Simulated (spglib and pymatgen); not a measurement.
LiMgVO4: orthorhombic, a = 5.7139 Å, b = 8.7143 Å, c = 6.3233 Å, α = 90.00°, β = 90.00°, γ = 90.00°.

Task: Compute d for (2 0 -1) and (320) and their interplanar angle.

Result: d(2 0 -1) = 2.604 Å, d(320) = 1.745 Å, angle between normals 33.4°; both lie in the zone [2 -3 4].

Task: Give the spacings of the planes (3 -2 0) and (3 2 -2) and the angle between them.

Result: d(3 -2 0) = 1.745 Å, d(3 2 -2) = 1.528 Å, angle between normals 53.5°; both lie in the zone [236].

Task: Give the spacings of the planes (1 1 -2) and (2 -1 2) and the angle between them.

Result: d(1 1 -2) = 2.637 Å, d(2 -1 2) = 2.060 Å, angle between normals 106.4°; both lie in the zone [0 -2 -1].

Structure: Materials Project mp-560157, relaxed with DFT. Worked out with spglib and pymatgen to 0.01 Å.
